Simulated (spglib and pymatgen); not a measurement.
# LaBiS₂O structure problem

```yaml
crystal:
  lattice:
    - [4.05550, 0.00000, 0.00000]
    - [0.00000, 4.05550, 0.00000]
    - [0.00000, 0.00000, 14.17327]
  atoms:
    - { symbol: La, position: [0.50000, 0.00000, 0.58774] }
    - { symbol: La, position: [0.00000, 0.50000, 0.41226] }
    - { symbol: Bi, position: [0.00000, 0.50000, 0.86778] }
    - { symbol: Bi, position: [0.50000, 0.00000, 0.13222] }
    - { symbol: S, position: [0.50000, 0.00000, 0.89002] }
    - { symbol: S, position: [0.00000, 0.50000, 0.10998] }
    - { symbol: S, position: [0.00000, 0.50000, 0.69020] }
    - { symbol: S, position: [0.50000, 0.00000, 0.30980] }
    - { symbol: O, position: [0.00000, 0.00000, 0.50000] }
    - { symbol: O, position: [0.50000, 0.50000, 0.50000] }
```

**Question.** Convert this structure to an XYZ file.

**Answer.** 
```xyz
10
Lattice="4.0555 0.0000 0.0000 0.0000 4.0555 0.0000 0.0000 0.0000 14.1733" Properties=species:S:1:pos:R:3 pbc="T T T"
La     2.0278     0.0000     8.3302
La     0.0000     2.0278     5.8431
Bi     0.0000     2.0278    12.2993
Bi     2.0278     0.0000     1.8740
S      2.0278     0.0000    12.6145
S      0.0000     2.0278     1.5588
S      0.0000     2.0278     9.7824
S      2.0278     0.0000     4.3909
O      0.0000     0.0000     7.0866
O      2.0278     2.0278     7.0866
```

Coordinates from mp-1078397 of the Materials Project (computed, not measured). By spglib and pymatgen, symprec 0.01 Å.
